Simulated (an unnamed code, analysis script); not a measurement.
Records of electronic-structure calculations.

```xyz
2
Lattice="0.000 2.086 2.086 2.086 0.000 2.086 2.086 2.086 0.000" Properties=species:S:1:pos:R:3 pbc="T T T" subject="Energy of spin spirals in NiO" method="PBEsol with U = 6 eV on Ni d (ortho-atomic projectors), PAW set soft_1 (files made for PBE); spin spirals by the generalised Bloch theorem, no spin–orbit coupling (and 2 further levels or steps)" program="unnamed code and analysis script 1" settings_of_one_run="cutoff 420 eV, 12×12×12 k-mesh, Fermi-Dirac occupations, smearing width 0.05 eV, cone angle 90 °, wavevectors 11, starting moments 1.7 0 μB" notes="The program’s warnings: symmetry auto disabled. The fit misses by 0.030 % of the energy range, so the shells describe the path well, though few points can’t fix distant couplings." lowest_point_of_the_path="q = (0.5, 0.5, 0.5), -118 meV a magnetic atom from q = 0" highest_point="13.3 meV a magnetic atom" j_of_the_nearest_shell="0.793 meV" mean_field_temperature="461 K"
Ni    0.000    0.000    0.000
O     2.086    2.086    2.086
```

Measured cost of this study's runs, whether or not they are used above (unnamed code, NiO, 2 atoms, cutoff 420 eV), all on 1 thread of Arm Neoverse V1, shared host:

| run | level | k-mesh | runs | wall time |
| --- | --- | --- | --- | --- |
| SCF | PBEsol+U, spin-polarised | 8×8×8 | 1 | 5 s |
| SCF, from a saved state | PBEsol+U, spin spiral | 12×12×12 | 11 | 2.8 to 9.6 min each |

Each time is that of one step. Some steps read the files of earlier runs, which need not all be listed here.

[Logs and program files are shortened in this print: banners, set-up blocks, solver, clock and traceback lines can be left out without a mark of their own.]

[Logs are printed without paths, hosts, clocks, repeated set-up lines and the standing remarks that a program may print on its own settings, such as how far it seeks lower states.]

[Hosts, paths, dates, database ids (printed as entryN), source tags and the programs' standing remarks are cut or masked in the printed files.]
